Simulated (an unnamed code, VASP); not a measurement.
# Ga2SeO in two plane-wave programs

Aim: how closely do two programs agree when they are given the same cell, functional and k mesh? The cell is taken from a series of runs on this material, whose earlier steps may have relaxed, scaled, displaced or heated it; both programs get it as it stands.

Main program and level: unnamed code; plane waves, with VASP 6.6.1 beside it; PBE.

## (1) The starting structure

The cell holds 4 atoms: 1 Se, 2 Ga and 1 O. Its edges and angles: a = 3.463 Å, b = 3.463 Å, c = 32.521 Å, α = 90.0°, β = 90.0°, γ = 120.0°. Vacuum lies along c.

## (2) VASP: single point, PBE

With cell and atoms fixed, the geometry can't cause a difference; cores, projectors, grids and the points listed under the comparison can.

Lines of VASP's logs that name or quote its potential files are left out.

Input file INCAR:

```
SYSTEM = Ga2SeO
PREC = Accurate
ENCUT = 520
EDIFF = 1E-06
NELM = 120
ISMEAR = -1
SIGMA = 0.05
LREAL = .FALSE.
ALGO = Normal
GGA = PE
NBANDS = 25
LORBIT = 11
LWAVE = .FALSE.
LCHARG = .FALSE.
ISIF = 2
LDIPOL = .TRUE.
IDIPOL = 3
DIPOL = 0.5 0.5 0.32
LVHAR = .TRUE.
LASPH = .TRUE.
GGA_COMPAT = .FALSE.
EFERMI = MIDGAP
NELMDL = -8
```

Input file POSCAR:

```
Ga2SeO
1.0
    3.4625296374      0.0000000029      0.0000000000
   -1.7312648212      2.9986386259      0.0000000000
    0.0000000000      0.0000000000     32.5208567467
Se Ga O
1 2 1
Direct
    0.0000000000      0.0000000000      0.2468333217
    0.6666666667      0.3333333333      0.3641412791
    0.6666666667      0.3333333333      0.2876597779
    0.0000000000      0.0000000000      0.3802166328
```

Input file KPOINTS:

```
Automatic mesh
0
Gamma
9 9 1
0 0 0
```

The projector-augmented-wave data sets are Se, Ga_d and O (PBE family, release 64).

The run is started by

```
$ mpirun -np 1 vasp_std
```

Numbers of over 12 decimals in the logs are rounded to 6 here.

Log:

```text
[banner, memory and clock lines left out]
running    1 mpi-ranks, on    1 nodes
 distrk:  each k-point on    1 cores,    1 groups
 distr:  one band on    1 cores,    1 groups

 POSCAR found type information on POSCAR SeGaO
 POSCAR found :  3 types and       4 ions
 LDA part: xc-table for (Slater+PW92), standard interpolation
 POSCAR, INCAR and KPOINTS ok, starting setup
 FFT: planning ... GRIDC
 FFT: planning ... GRID_SOFT
 FFT: planning ... GRID
 WAVECAR not read
 entering main loop
       N       E                     dE             d eps       ncg     rms          rms(c)
DAV:   1     0.279498755857E+03    0.27950E+03   -0.16815E+04   672   0.136E+03
DAV:   2     0.274502670876E+02   -0.25205E+03   -0.24474E+03   767   0.299E+02
DAV:   3    -0.171719014082E+02   -0.44622E+02   -0.43932E+02   763   0.122E+02
DAV:   4    -0.195054752077E+02   -0.23336E+01   -0.23263E+01   886   0.317E+01
DAV:   5    -0.195335680028E+02   -0.28093E-01   -0.28072E-01   800   0.318E+00
DAV:   6    -0.195342844379E+02   -0.71644E-03   -0.71636E-03   904   0.530E-01
DAV:   7    -0.195342957711E+02   -0.11333E-04   -0.11333E-04   856   0.589E-02
DAV:   8    -0.195342961916E+02   -0.42049E-06   -0.42021E-06   720   0.108E-02    0.902E+00
DAV:   9    -0.177642561926E+02    0.17700E+01   -0.10670E+01   950   0.294E+01    0.498E+00
DAV:  10    -0.175290663528E+02    0.23519E+00   -0.19220E+00   950   0.141E+01    0.260E+00
DAV:  11    -0.175018099941E+02    0.27256E-01   -0.53132E-01   708   0.559E+00    0.480E-01
DAV:  12    -0.174999232837E+02    0.18867E-02   -0.32774E-02   783   0.443E+00    0.259E-01
DAV:  13    -0.174998422076E+02    0.81076E-04   -0.88949E-03   936   0.733E-01    0.141E-01
DAV:  14    -0.174993789216E+02    0.46329E-03   -0.15102E-03   984   0.499E-01    0.355E-02
[...]
DAV:  21    -0.175000420069E+02   -0.53642E-04   -0.15251E-06   533   0.880E-03    0.240E-03
DAV:  22    -0.175000549505E+02   -0.12944E-04   -0.30957E-07   541   0.428E-03    0.180E-03
DAV:  23    -0.175000651769E+02   -0.10226E-04   -0.41232E-07   481   0.440E-03    0.373E-04
DAV:  24    -0.175000693029E+02   -0.41259E-05   -0.14047E-07   507   0.265E-03    0.522E-04
DAV:  25    -0.175000706971E+02   -0.13942E-05   -0.36189E-08   501   0.178E-03    0.255E-04
DAV:  26    -0.175000718400E+02   -0.11429E-05   -0.22276E-08   509   0.133E-03    0.100E-04
DAV:  27    -0.175000728484E+02   -0.10084E-05   -0.24172E-08   494   0.126E-03    0.485E-05
DAV:  28    -0.175000732883E+02   -0.43996E-06   -0.57305E-09   477   0.636E-04
   1 F= -.17500073E+02 E0= -.17499895E+02  d E =-.357311E-03
```

Hardware: 1 MPI rank of AMD EPYC 9R45 (Zen 5), shared host.

From OUTCAR (step 2):

```text
ion  position               nearest neighbor table
   1  0.000  0.000  0.247-   3 2.40   3 2.40   3 2.40
   2  0.667  0.333  0.364-   4 2.07   4 2.07   4 2.07   3 2.49
   3  0.667  0.333  0.288-   1 2.40   1 2.40   1 2.40   2 2.49
   4  0.000  0.000  0.380-   2 2.07   2 2.07   2 2.07

  LATTYP: Found a hexagonal cell.
 ALAT       =     3.4625296374
 C/A-ratio  =     9.3922248045

 Subroutine GETGRP returns: Found  6 space group operations
 (whereof  6 operations were pure point group operations)

The static configuration has the point symmetry C_3v.

 Found     12 irreducible k-points:

   k-points           NKPTS =     12   k-points in BZ     NKDIM =     12   number of bands    NBANDS=     25

   dimension x,y,z NGX =    28 NGY =   28 NGZ =  250
   dimension x,y,z NGXF=    56 NGYF=   56 NGZF=  500

   ENCUT  =  520.0 eV  38.22 Ry    6.18 a.u.   6.44  6.44 60.47*2*pi/ulx,y,z

   NELECT =      38.0000    total number of electrons

 k-points in reciprocal lattice and weights: Automatic mesh
   0.00000000  0.00000000  0.00000000       0.012
   0.11111111 -0.00000000  0.00000000       0.074
   0.22222222 -0.00000000  0.00000000       0.074
   0.33333333 -0.00000000  0.00000000       0.074
   0.44444444 -0.00000000  0.00000000       0.074
   0.11111111  0.11111111  0.00000000       0.074
   0.22222222  0.11111111  0.00000000       0.148
   0.33333333  0.11111111  0.00000000       0.148
   0.44444444  0.11111111  0.00000000       0.074
   0.22222222  0.22222222  0.00000000       0.074
   0.33333333  0.22222222  0.00000000       0.148
   0.33333333  0.33333333  0.00000000       0.025

 dipolmoment           0.000000      0.000000     -0.003851 electrons x Angstroem

 average (electrostatic) potential at core
       1 -61.0639       2 -73.6924       3 -73.1992       4 -78.7874

 E-fermi :  -2.8325

 k-point     1 :       0.0000    0.0000    0.0000
  band No.  band energies     occupation
    ...
     15      -6.4556      2.00000
     16      -6.4556      2.00000
     17      -5.0524      2.00000
     18      -3.0436      1.97110
     19      -3.0436      1.97110
     20      -2.6573      0.05837
     21       0.7684      0.00000
     22       1.6231      0.00000
     23       1.7691      0.00000
     24       2.0104      0.00000
    ...

 k-point     2 :       0.1111   -0.0000    0.0000
  band No.  band energies     occupation
    ...
     15      -6.6944      2.00000
     16      -6.5590      2.00000
     17      -4.6483      2.00000
     18      -4.1878      2.00000
     19      -3.3091      1.99986
     20      -2.3044      0.00005
     21       1.1493      0.00000
     22       1.7660      0.00000
     23       1.9005      0.00000
     24       2.1648      0.00000
    ...

 k-point     3 :       0.2222   -0.0000    0.0000
  band No.  band energies     occupation
    ...
     15      -6.8099      2.00000
     16      -6.6878      2.00000
     17      -5.8651      2.00000
     18      -4.2218      2.00000
     19      -3.8712      2.00000
     20      -1.6335      0.00000
     21       0.3106      0.00000
     22       1.7182      0.00000
     23       2.3592      0.00000
     24       2.5415      0.00000
    ...

  Total        0.1788590      0.1788590      0.0563029      0.0000000      0.0000000      0.0000000
  in kB        0.8486759      0.8486759      0.2671538      0.0000000      0.0000000      0.0000000
  external PRESSURE =       0.6548352 kB  Pullay stress =       0.0000000 kB

  energy-cutoff  :      520.00
  volume of cell :      337.66
      direct lattice vectors                 reciprocal lattice vectors
     3.462529637  0.000000003  0.000000000     0.288806192  0.166742333  0.000000000
    -1.731264821  2.998638626  0.000000000    -0.000000000  0.333484666  0.000000000
     0.000000000  0.000000000 32.520856747     0.000000000  0.000000000  0.030749497

 POSITION                                       TOTAL-FORCE (eV/Angst)
 -----------------------------------------------------------------------------------
      0.00000      0.00000      8.02723         0.000000     -0.000000     -0.034535
      1.73126      0.99955     11.84219        -0.000000      0.000000     -0.020482
      1.73126      0.99955      9.35494         0.000000      0.000000      0.025769
      0.00000      0.00000     12.36497         0.000000     -0.000000      0.029248
 -----------------------------------------------------------------------------------
    total drift:                                0.000002     -0.000001     -0.000697

  FREE ENERGIE OF THE ION-ELECTRON SYSTEM (eV)
  ---------------------------------------------------
  free  energy   TOTEN  =       -17.5000732883 eV

  energy  without entropy=      -17.4997159776  energy(sigma->0) =      -17.49989463

 vacuum level on the upper side and lower side of the slab         1.924         1.991

 total charge
# of ion       s       p       d       tot
------------------------------------------
    1        1.476   2.396   0.042   3.915
    2        0.828   0.574  10.046  11.447
    3        0.910   0.799  10.011  11.721
    4        1.566   3.353   0.000   4.920
--------------------------------------------------
tot          4.781   7.123  20.099  32.002

[... 3 further parts left out ...]
```

## (3) the unnamed code: single point, PBE

The unnamed code runs on its default PAW (the set named soft_2) files.

The same cell, functional, mesh and smearing now go to the unnamed code, which takes its cutoff from its data sets.

Input file input.yaml:

```yaml
crystal:
  lattice:
    - [3.4625296374, 2.9e-09, 0.0]
    - [-1.7312648212, 2.9986386259, 0.0]
    - [0.0, 0.0, 32.5208567467]
  atoms:
    - { symbol: Se, position: [0.0, 0.0, 0.2468333217] }
    - { symbol: Ga, position: [0.6666666667, 0.3333333333, 0.3641412791] }
    - { symbol: Ga, position: [0.6666666667, 0.3333333333, 0.2876597779] }
    - { symbol: O, position: [0.0, 0.0, 0.3802166328] }
  periodic: [true, true, false]
kpoints:
  mp_grid: { grid: [9, 9, 1] }
  band_path:
    path:
      - [0.0, 0.0, 0.0]
      - [0.5, 0.0, 0.0]
      - [0.33333333, 0.33333333, 0.0]
      - [0.0, 0.0, 0.0]
    npoints: 20
scf:
  occupations: { method: fermi_dirac, width: 0.05 }
  n_extra_bands: 8
hamiltonian:
  xc: pbe
  pseudopotentials: { kind: paw }
output:
  forces: true
  stress: true
  populations: true
  write_bands: true
  write_density: true
  write_potential: true
  elf: true
  volumetric_format: npy
```

The run is started by

```
$ dft run input.yaml --threads 4 --pin off --max-ram 8192MiB --backend cpu --events-out ev --progress --plain --runs-dir out
```

Log:

```text
scf.n_extra_bands = 8 over 24 filled bands (N_el = 48.0): the run solves 32 bands
Engine: dft, x86_64-unknown-linux-gnu
Pseudopotentials: kind: paw
Pseudopotential: Se, paw, valence charge 16, recommended cutoff 420 eV (normal), Se.paw
Pseudopotential: Ga, paw, valence charge 13, recommended cutoff 420 eV (normal), Ga.paw
Pseudopotential: O, paw, valence charge 6, recommended cutoff 420 eV (normal), O.paw
Functional definition: PBE
  parameter kappa = 0.804
  parameter beta = 0.066725
  exchange = pbe_x(kappa = kappa, mu = beta*pi^2/3)
  correlation = pbe_c(beta = beta)
Crystal: 4 atoms, lattice volume = 337.660 Å³
Basis set: ecut = 420 eV, 6547 PW (Γ), exchange–correlation on 48×48×450 points (8 copies of the dense FFT grid, shifted against one another)
Bands: 32, of which v1, the nominal top of the filled ones, is band 24 counted from 1 (23 counted from 0)
Symmetry: 6 space group operations
Space group: P3m1 (ITA 156), of the structure as read, at distance tolerance 7.0e-5 Å
k-points: 12 of 81 (time reversal used)
Non-local potential: Se, projectors of the file, l = 0: 2, l = 1: 2, l = 2: 3, l = 3: 1
Non-local potential: Ga, projectors of the file, l = 0: 2, l = 1: 2, l = 2: 3, l = 3: 1
Non-local potential: O, projectors of the file, l = 0: 2, l = 1: 2, l = 2: 1
PAW form: soft (Blöchl's): semilocal exchange-correlation on the pseudo side does not see the compensation charge
PAW one-centre angular grid: Se, 590 points (default); XC on 64 Gauss nodes
PAW one-centre angular grid: Ga, 590 points (default); XC on 64 Gauss nodes
PAW one-centre angular grid: O, 110 points (default); XC on 64 Gauss nodes
Initial density: superposition of atomic densities (neutral atoms: chi_scale 0, normalization atom), corrected by the library's trained network
Initial wavefunctions: pseudopotential atomic-orbital guess
Functional: x = pbe(κ = 0.804, μ = 0.219515), c = pbe(β = 0.066725)
SCF iter   1: F=—  HF=-13603.294028 eV  |F-HF|=—  |Δ(HF+E_count)|=         —  Δρ=1.32e-3  dr2=8.45e-3  ethr=1.77e-3  ⟨swp⟩=9.8  Hψ=2268  notcnv=0  defer=14
preconditioner: auto → Resta (q_TF=auto, 1.971 Å⁻¹)  ε∞=1.6  [insulator: Δε(μ)=0.413 eV  Ē_g=16.005 eV  σ=0.050 eV  W_gap=0.97  n_scr=20 (ndim 8)  ℏωp=12.5 eV  f_vac=0.761  D(μ)=0.02/eV (n_scr^D=0)  ε∞_Penn≈1.6  vacuum switching on, ρ_ref=1.9e-2 e/Å³]
SCF iter   2: F=—  HF=-13603.294901 eV  |F-HF|=—  |Δ(HF+E_count)|=   8.73e-4  Δρ=6.51e-4  dr2=8.19e-3  ethr=1.76e-5  ⟨swp⟩=3.2  Hψ=870  notcnv=0  defer=32
SCF iter   3: F=—  HF=-13603.294939 eV  |F-HF|=—  |Δ(HF+E_count)|=   3.73e-5  Δρ=6.73e-4  dr2=7.87e-3  ethr=1.71e-5  ⟨swp⟩=2.2  Hψ=451  notcnv=0  defer=32
SCF iter   4: F=—  HF=-13603.294324 eV  |F-HF|=—  |Δ(HF+E_count)|=   6.14e-4  Δρ=2.03e-4  dr2=1.93e-4  ethr=1.64e-5  ⟨swp⟩=2.2  Hψ=409  notcnv=0  defer=32
SCF iter   5: F=—  HF=-13603.294385 eV  |F-HF|=—  |Δ(HF+E_count)|=   6.10e-5  Δρ=9.47e-5  dr2=2.71e-5  ethr=4.02e-7  ⟨swp⟩=3.1  Hψ=621  notcnv=0  defer=32
SCF iter   6: F=—  HF=-13603.294438 eV  |F-HF|=—  |Δ(HF+E_count)|=   5.27e-5  Δρ=4.35e-5  dr2=5.34e-6  ethr=5.64e-8  ⟨swp⟩=2.6  Hψ=621  notcnv=0  defer=32
SCF iter   7: F=—  HF=-13603.294442 eV  |F-HF|=—  |Δ(HF+E_count)|=   4.24e-6  Δρ=1.39e-5  dr2=9.42e-7  ethr=1.11e-8  ⟨swp⟩=3.4  Hψ=752  notcnv=0  defer=32
iter 8 met the thresholds in force, and the SCF goes on: an eigenvalue changes by 15.32 meV, over its tolerance of 10.00 meV (output.eigenvalues, Limitations)
SCF iter   8: F=-13603.294443 eV  HF=-13603.294442 eV  |F-HF|=1.62e-7  |Δ(HF+E_count)|=   4.03e-8  Δρ=5.09e-6  dr2=6.42e-8  ethr=2.08e-10  ⟨swp⟩=22.4  Hψ=4127  notcnv=0
iter 9 met the thresholds in force, and the SCF goes on: an eigenvalue changes by 16.89 meV, over its tolerance of 10.00 meV (output.eigenvalues, Limitations)
SCF iter   9: F=-13603.294443 eV  HF=-13603.294442 eV  |F-HF|=6.42e-8  |Δ(HF+E_count)|=   1.21e-7  Δρ=2.14e-6  dr2=1.23e-8  ethr=1.34e-10  ⟨swp⟩=13.0  Hψ=2968  notcnv=0
Mixer restart at iter 9: flushing history
SCF iter  10: F=-13603.294442 eV  HF=-13603.294443 eV  |F-HF|=1.20e-7  |Δ(HF+E_count)|=   9.10e-8  Δρ=4.90e-6  dr2=1.23e-7  ethr=2.56e-11  ⟨swp⟩=3.0  Hψ=619  notcnv=0  κ⁻¹=1.0e0(r=1)
SCF iter  11: F=-13603.294442 eV  HF=-13603.294443 eV  |F-HF|=7.46e-8  |Δ(HF+E_count)|=   1.15e-8  Δρ=1.14e-6  dr2=7.51e-8  ethr=2.56e-11  ⟨swp⟩=14.2  Hψ=3078  notcnv=0
SCF 1 converged in 11 iterations: F = -13603.294442 eV  dr2 = 7.51e-8
  greatest PAW one-centre occupation: 1.000 electrons in one spin orbital (limit 2), on the Se atom at site 0 (counted from 0), in its partial waves of l = 2
NSCF: frozen V_eff on 61 k-points
WARN: The output density's exchange-correlation potential varies sharply where the density is thin. Do not read a vacuum level from v_tot or v_xc, or from such a field of the output density. On a cell that repeats whose density bears no net charge and no dipole along the vacuum's axis use v_es (v_loc + v_h of the components); under efield.dipole_correction with no amplitude use v_es + v_field, which holds any externa [...]
SCF converged after 11 iterations
an eigenvalue changed by more than its tolerance at an iteration that met the thresholds in force, so the SCF went on 2 times, its first undamped step at iteration 9: the last check found none over its tolerance
Free energy (F): -13603.294442 eV
Harris-Foulkes:  -13603.294443 eV  (|F-HF|=7.46e-8)
Internal energy: -13603.294105 eV  (E = F + TS)
E sigma→0 (E₀):  -13603.294274 eV
Entropy (-TS):   -0.000338 eV (-0.084 meV/atom)
Fermi energy:    -4.781697 eV
--- Per-component energies (eV) ---
  E_band       = -1125.232993
  E_kinetic    = 521.987543
  E_local      = -128594.236576  (includes V_loc(G=0)·N_el)
  E_nonlocal   = 303.989320
  E_hartree    = 63796.109534
  E_xc         = -314.633970
  E_vxc        = -306.230207  (∫ρ·V_xc dr)
  E_paw        = -6049.050598  (= ΣΔE_a)
  E_vpaw       = -642.964781  (= ΣTr[D̂ρ^β])
  E_aug_tail   = 0.001492  (compensation charges beyond the density's cutoff)
  E_ewald      = 56732.539150
  E_smearing   = -0.000338  (= −TS)
  E_closure    = -0.000000  (closes the sum)
  Σ components = -13603.294442   (vs F -13603.294442, Δ=0.00e0)
--- Forces (eV/Å), atoms counted from 1 ---
  atom   1  Se     0.00000000    -0.00000000    -0.00168631
  atom   2  Ga    -0.00000000     0.00000000     0.00075772
  atom   3  Ga    -0.00000000     0.00000000     0.00106222
  atom   4  O      0.00000000     0.00000000    -0.00006908
  max |Σ_I F_I| component: 6.46e-5 eV/Å
--- 2D stress c σ (N/m, compression-positive) ---
        0.034397      -0.000000       0.000000
       -0.000000       0.034397       0.000000
        0.000000       0.000000       0.000000
  P = ½ c Tr σ = 0.0344 N/m
--- Band table (eV; the first three rows and the last of 12) ---
  k-point 0: bands = [... 20 lower, -8.4081, -6.9992, -4.9964, -4.9964, -4.6029, -1.1833, -0.3370, -0.1737, ... 4 higher]
  k-point 1: bands = [... 20 lower, -8.5117, -6.5998, -6.1377, -5.2613, -4.2488, -0.8060, -0.1889, -0.0529, ... 4 higher]
  k-point 2: bands = [... 20 lower, -8.6455, -7.8143, -6.1784, -5.8224, -3.5754, -1.6407, -0.2379, 0.4058, ... 4 higher]
  k-point 11: bands = [... 20 lower, -9.3773, -8.1022, -7.3591, -6.8036, -2.9856, -1.7759, -0.7788, 0.1833, ... 4 higher]
  the weakly bound empty levels are not read free of the cell's end (no_gap_told)
--- Löwdin populations: 4 sites ---
  site symbol       q [e]
     0     Se     15.9957
     1     Ga     12.2737
     2     Ga     12.9658
     3      O      6.6371
  spilling = 0.002660 (of n_electrons = 48.000000)
```

Wall time 8.7 s (4 threads of Intel Xeon Platinum 8488C (Sapphire Rapids), shared host); peak memory 0.9 GiB.

Reading the cycles: dr2 is the Hartree energy of the density residual (eV), the measure of convergence; HF is the Harris–Foulkes estimate of the energy, which meets the free energy F at convergence.

## (4) Differences

Known differences besides the potentials themselves: the unnamed code cuts the interaction across the vacuum, VASP repeats the sheet with a dipole correction (LDIPOL); the data sets hold 48 valence electrons in the unnamed code (on its default PAW (the set named soft_2) files) and 38 in VASP; the cutoff is 420 eV in the unnamed code and 520 eV in VASP. Total energies have different zeros and are not compared.

Compared:

```
              quantity  unnamed  VASP  difference
gap on the k mesh (eV)   0.394  0.386      +0.007
```

The largest component of a force difference here is 33 meV/Å. A gap on the mesh is an upper bound, since the band edges may lie between its points. Where the cell holds vacuum, a pressure given here is an average over it and none of the material.

## (5) Further runs

Further runs change the set-up of one program: the unnamed code's method, potentials or start, or VASP's data sets, cutoff or form of LDA. The table gives the unnamed code less VASP for each quantity, since a change that brings one quantity closer may part another.

```
                                                              run  r.m.s. force difference (meV/Å)  gap on the k mesh (eV)
                                                         as above                               16                  0.0072
VASP with the data sets Se, Ga_sv_GW and O and a cutoff of 530 eV                               13                 -0.0014
```

## (6) What came out

* r.m.s. force difference (single point, PBE): 16 meV/Å

**Reading.** The r.m.s. force difference is 16 meV/Å (single point, PBE), beyond the 12 meV/Å picked in this series as the mark of a large difference. The data sets hold unlike numbers of valence electrons (48 in the unnamed code and 38 in VASP), so part of the differences may come from the potentials. Single point, PBE, VASP with the data sets Se, Ga_sv_GW and O and a cutoff of 530 eV: the difference in gap on the k mesh goes from 0.0072 to -0.0014 eV. Such differences can come from data sets, numerical settings and the points named under the comparisons, not from the functional's error against experiment.

[Lines on the potential files, build, host, timing and source positions are cut from VASP's logs without a mark.]

[Logs are printed without paths, hosts, clocks, repeated set-up lines and the standing remarks that a program may print on its own settings, such as how far it seeks lower states.]

[Hosts, paths, dates, database ids (printed as entryN), source tags and the programs' standing remarks are cut or masked in the printed files.]

[VASP runs that did not converge can be left out without a line of their own.]
